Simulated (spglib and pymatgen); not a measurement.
YCoO$_{3}$ in Pnma

```cif
data_Co4O12Y4
_chemical_formula_sum 'Y4 Co4 O12'
_space_group_name_H-M_alt 'Pnma'
_space_group_IT_number 62
_space_group_name_Hall '-P 2ac 2n'
_cell_length_a 5.43010
_cell_length_b 7.36616
_cell_length_c 5.14579
_cell_angle_alpha 90.000
_cell_angle_beta 90.000
_cell_angle_gamma 90.000
loop_
_atom_site_label
_atom_site_type_symbol
_atom_site_symmetry_multiplicity
_atom_site_Wyckoff_symbol
_atom_site_fract_x
_atom_site_fract_y
_atom_site_fract_z
_atom_site_occupancy
Y1 Y 4 c 0.43060 0.25000 0.48169 1
Co1 Co 4 b 0.00000 0.00000 0.50000 1
O1 O 8 d 0.20048 0.04941 0.19407 1
O2 O 4 c 0.02784 0.25000 0.59755 1
```

Question: How many optical modes are there at Γ, of which symmetry, and which show in IR and Raman spectra?

Answer: Point group mmm, 20 atoms in the primitive cell, 60 modes. Γ = 7Ag + 5B1g + 7B2g + 5B3g + 8Au + 10B1u + 8B2u + 10B3u. Acoustic: B1u + B2u + B3u. IR active: 9B1u + 7B2u + 9B3u. Raman active: 7Ag + 5B1g + 7B2g + 5B3g. Silent: 8Au. (Labels as in phonopy's character tables, standard setting.)

Coordinates from mp-22668 of the Materials Project (computed, not measured). Analysis: spglib and pymatgen, 0.01 Å.
